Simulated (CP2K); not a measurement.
Two runs for the O K edge of 3-aminofuran. Run A: CP2K XAS_TDP, all-electron GAPW, PBEh(45%), aug-cc-pVDZ, TDA, no relativity. Run B has a fault in its input.

First lines with a strength over 0.0015. A:

```tsv
atom	energy (eV)	states	strength, one atom
O5 (bonded to 2 C)	530.75	1	0.0268
	533.38	1	0.0074
	533.89	1	0.0024
	533.96	1	0.0049
	534.46	1	0.0148
```

B:

```tsv
atom	energy (eV)	states	strength, one atom
O5 (bonded to 2 C)	517.54	1	0.0290
	520.19	1	0.0041
	520.54	1	0.0092
	520.71	1	0.0019
	521.13	1	0.0021
```

What went wrong in run B?

The plane-wave cutoff is far too low (cutoff (Ry) to 60). Against PBEh(45%) in aug-cc-pVDZ, the leading line moves by -13.21 eV, to 517.54 eV; the strength of O5's goes from 0.0268 to 0.0290. Another fault could leave a like mark.

Measured cost of this study's runs, whether or not they are used above (CP2K, PBEh(45%), all-electron, C4H5NO, 11 atoms, basis aug-cc-pVDZ), all on 2 threads of Arm Neoverse V1, shared host:

| run | wall time |
| --- | --- |
| core-level spectrum | 72 s |
| core-level spectrum (altered settings) | 39 s |

[Banner, clock and machine lines of the logs are left out without a mark of their own.]

[Logs are printed without paths, hosts, clocks, repeated set-up lines and the standing remarks that a program may print on its own settings, such as how far it seeks lower states.]

[Hosts, paths, dates, database ids (printed as entryN), source tags and the programs' standing remarks are cut or masked in the printed files.]
